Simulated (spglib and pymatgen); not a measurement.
Na5TlSn3: one structure

Space group P2₁/c (No. 14); a = 7.2591 Å, b = 13.6217 Å, c = 11.3497 Å, α = 90.00°, β = 105.07°, γ = 90.00°

```tsv
atom	site	symmetry	x	y	z
Na	4e	1	0.3764	0.1090	0.0260
Na	4e	1	0.4434	0.1872	0.3718
Na	4e	1	0.3449	0.4451	0.1607
Na	4e	1	0.0616	0.6888	0.0320
Na	4e	1	0.0417	0.5874	0.3454
Tl	4e	1	0.7776	0.4775	0.1126
Sn	4e	1	0.6630	0.2654	0.1723
Sn	4e	1	0.2648	0.9101	0.1314
Sn	4e	1	0.0588	0.3313	0.2806
```

Primitive lattice vectors (Å):
```
 7.2591   0.0000   0.0000
 0.0000  13.6217   0.0000
-2.9506   0.0000  10.9594
```

Problem. Give the reciprocal lattice vectors (with 2π) and the volume of the Brillouin zone.

Solution. rows in 1/Å:
```
0.8656  0.0000  0.2330
0.0000  0.4613  0.0000
0.0000  0.0000  0.5733
```

Zone volume 0.2289 Å⁻³.

Problem. How many irreducible k-points remain of a Γ-centred 6×4×4 mesh, with time reversal?

Solution. 42 of 96.

Coordinates from mp-31483 of the Materials Project (computed, not measured). Analysis: spglib and pymatgen, 0.01 Å.
